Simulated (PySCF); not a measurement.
C3H7BO2, SMILES COB1CCO1.

Geometry: B3LYP-D3(BJ)/def2-SVP. This is a generated structure with no PubChem entry under its InChIKey; it may be hypothetical. One conformer was computed; it need not be the lowest.

Computed with B3LYP-D3(BJ)/def2-SVP in PySCF.

Frequencies are harmonic and unscaled.

Computed normal modes with their intensities:
```json
[
 {"mode": "1", "ν (cm⁻¹)": "78", "IR (km/mol)": "0.9", "moving atoms (share of kinetic energy)": "H 92 %"},
 {"mode": "2", "ν (cm⁻¹)": "123", "IR (km/mol)": "2.5", "moving atoms (share of kinetic energy)": "H 40 %, C 40 %, O 13 %"},
 {"mode": "3", "ν (cm⁻¹)": "188", "IR (km/mol)": "0.0", "moving atoms (share of kinetic energy)": "O 60 %, H 25 %, C 13 %"},
 {"mode": "4", "ν (cm⁻¹)": "192", "IR (km/mol)": "1.8", "moving atoms (share of kinetic energy)": "C 54 %, H 28 %, O 10 %"},
 {"mode": "5", "ν (cm⁻¹)": "412", "IR (km/mol)": "5.8", "moving atoms (share of kinetic energy)": "H 46 %, B 42 %, O 11 %"},
 {"mode": "6", "ν (cm⁻¹)": "459", "IR (km/mol)": "11.1", "moving atoms (share of kinetic energy)": "O 48 %, C 28 %, H 14 %, B 10 %"},
 {"mode": "7", "ν (cm⁻¹)": "589", "IR (km/mol)": "0.3", "moving atoms (share of kinetic energy)": "O 54 %, C 29 %, H 11 %"},
 {"mode": "8", "ν (cm⁻¹)": "780", "IR (km/mol)": "8.4", "moving atoms (share of kinetic energy)": "H 75 %, B 14 %, C 10 %"},
 {"mode": "9", "ν (cm⁻¹)": "835", "IR (km/mol)": "2.2", "moving atoms (share of kinetic energy)": "C 45 %, O 27 %, H 20 %"},
 {"mode": "10", "ν (cm⁻¹)": "937", "IR (km/mol)": "13.4", "moving atoms (share of kinetic energy)": "H 60 %, B 22 %, C 14 %"},
 {"mode": "11", "ν (cm⁻¹)": "959", "IR (km/mol)": "19.9", "moving atoms (share of kinetic energy)": "C 69 %, H 15 %, O 14 %"},
 {"mode": "12", "ν (cm⁻¹)": "981", "IR (km/mol)": "74.0", "moving atoms (share of kinetic energy)": "C 47 %, O 32 %, H 20 %"},
 {"mode": "13", "ν (cm⁻¹)": "1079", "IR (km/mol)": "85.0", "moving atoms (share of kinetic energy)": "C 35 %, H 28 %, O 21 %, B 16 %"},
 {"mode": "14", "ν (cm⁻¹)": "1135", "IR (km/mol)": "42.6", "moving atoms (share of kinetic energy)": "C 40 %, H 38 %, O 20 %"},
 {"mode": "15", "ν (cm⁻¹)": "1167", "IR (km/mol)": "25.3", "moving atoms (share of kinetic energy)": "H 54 %, B 19 %, C 17 %, O 11 %"},
 {"mode": "16", "ν (cm⁻¹)": "1170", "IR (km/mol)": "0.3", "moving atoms (share of kinetic energy)": "H 72 %, C 24 %"},
 {"mode": "17", "ν (cm⁻¹)": "1186", "IR (km/mol)": "0.4", "moving atoms (share of kinetic energy)": "H 77 %, C 19 %"},
 {"mode": "18", "ν (cm⁻¹)": "1193", "IR (km/mol)": "0.1", "moving atoms (share of kinetic energy)": "H 91 %"},
 {"mode": "19", "ν (cm⁻¹)": "1222", "IR (km/mol)": "19.3", "moving atoms (share of kinetic energy)": "H 48 %, B 19 %, O 17 %, C 16 %"},
 {"mode": "20", "ν (cm⁻¹)": "1362", "IR (km/mol)": "52.4", "moving atoms (share of kinetic energy)": "H 50 %, B 18 %, C 18 %, O 14 %"},
 {"mode": "21", "ν (cm⁻¹)": "1415", "IR (km/mol)": "65.4", "moving atoms (share of kinetic energy)": "H 80 %, C 13 %"},
 {"mode": "22", "ν (cm⁻¹)": "1446", "IR (km/mol)": "251.4", "moving atoms (share of kinetic energy)": "H 71 %, B 13 %, C 12 %"},
 {"mode": "23", "ν (cm⁻¹)": "1471", "IR (km/mol)": "2.1", "moving atoms (share of kinetic energy)": "H 97 %"},
 {"mode": "24", "ν (cm⁻¹)": "1480", "IR (km/mol)": "1.5", "moving atoms (share of kinetic energy)": "H 96 %"},
 {"mode": "25", "ν (cm⁻¹)": "1495", "IR (km/mol)": "13.4", "moving atoms (share of kinetic energy)": "H 90 %"},
 {"mode": "26", "ν (cm⁻¹)": "1575", "IR (km/mol)": "472.0", "moving atoms (share of kinetic energy)": "B 50 %, H 25 %, O 21 %"},
 {"mode": "27", "ν (cm⁻¹)": "3015", "IR (km/mol)": "57.5", "moving atoms (share of kinetic energy)": "H 98 %"},
 {"mode": "28", "ν (cm⁻¹)": "3045", "IR (km/mol)": "59.9", "moving atoms (share of kinetic energy)": "H 95 %"},
 {"mode": "29", "ν (cm⁻¹)": "3077", "IR (km/mol)": "5.5", "moving atoms (share of kinetic energy)": "H 94 %"},
 {"mode": "30", "ν (cm⁻¹)": "3102", "IR (km/mol)": "33.0", "moving atoms (share of kinetic energy)": "H 90 %, C 10 %"},
 {"mode": "31", "ν (cm⁻¹)": "3105", "IR (km/mol)": "20.4", "moving atoms (share of kinetic energy)": "H 90 %, C 10 %"},
 {"mode": "32", "ν (cm⁻¹)": "3106", "IR (km/mol)": "27.7", "moving atoms (share of kinetic energy)": "H 90 %, C 10 %"},
 {"mode": "33", "ν (cm⁻¹)": "3135", "IR (km/mol)": "14.7", "moving atoms (share of kinetic energy)": "H 90 %, C 10 %"}
]
```
